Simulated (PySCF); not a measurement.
Gas-phase reaction: SnF₃ + H ⇌ SnF₂ + HF

Computed with PySCF and rigid-rotor harmonic-oscillator thermochemistry at 1 bar. † marks an energy on the PBE0/def2-TZVP geometry and frequencies; other levels use their own. MP2 and CCSD(T) freeze the core. Open shells (unrestricted): SnF₃ (multiplicity 2), H (multiplicity 2); the rest are closed-shell singlets. Sn: scalar-relativistic def2 core potential, no spin-orbit coupling. SnF₃: computed as isolated molecules; such fragments, hydroxides, amides, oligomers or adducts are transient or little studied in the gas. MP2 isn't extrapolated to the basis-set limit. CCSD(T) isn't extrapolated to the basis-set limit.

```csv
level,"ΔH°(298 K), kJ"
CCSD(T)/def2-TZVPP†,-315
MP2/def2-SVP†,(withheld)
MP2/def2-TZVPP†,-312
PBE0/def2-TZVP,(withheld)
LDA/def2-TZVP†,-311
ωB97X-V/def2-TZVP†,(withheld)
```

Problem. Some entries are withheld; supply them.

Solution. 
- MP2/def2-SVP†, ΔH°(298 K), kJ: -268
- PBE0/def2-TZVP, ΔH°(298 K), kJ: -293
- ωB97X-V/def2-TZVP†, ΔH°(298 K), kJ: -294
